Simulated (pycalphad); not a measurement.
Effect of Cr content in Cu-Cr

Source of the numbers: pycalphad with the COST 507 light-alloy database (1999); pressure 1 atm. The database dates from 1999; later assessments differ in places, in temperatures and in the compounds included. Phase fractions are per mole of atoms. Kinetics are ignored, which matters at the lower temperatures.

```
alloy             liquidus (°C)  first solid  solidus (°C)                phases at 402 °C
----------------  -------------  -----------  ------------  ------------------------------
Cu-0.16Cr (at.%)           1084       FCC_A1          1083  FCC_A1 1.00, BCC_A2 under 0.01
Cu-0.32Cr (at.%)           1083       FCC_A1          1081  FCC_A1 1.00, BCC_A2 under 0.01
Cu-0.63Cr (at.%)           1081       FCC_A1          1077        FCC_A1 0.99, BCC_A2 0.01
Cu-1.89Cr (at.%)           1083       BCC_A2          1075        FCC_A1 0.98, BCC_A2 0.02
Cu-2.52Cr (at.%)           1139       BCC_A2          1075        FCC_A1 0.97, BCC_A2 0.03
```

FCC_A1 is fcc; BCC_A2 is bcc.
